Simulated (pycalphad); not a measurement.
CALPHAD calculation (pycalphad, COST 507 light-alloy database (1999)), 1 atm. The database dates from 1999; later assessments differ in places, in temperatures and in the compounds included. Diffusion is slow at the low end, where real alloys seldom reach equilibrium.

**Al-3.296Mg-3.995Li (wt.%): equilibrium cooling sequence**

| T (K) | phases above | phases below |
|---|---|---|
| 898.2 | liquid | fcc + liquid |
| 823.3 | fcc + liquid | ALLI + fcc + liquid |
| 811.4 | ALLI + fcc + liquid | ALLI + fcc |
| 497.9 | ALLI + fcc | ALLI + ALMG_BETA + fcc |

Changes were sought between steps of 20 K, so a narrower field can be missed.

Database names, with the compositions (at.%) that they take in these runs: ALLI: Al 52 Li 46-48; ALMG_BETA: Al 61 Mg 39.
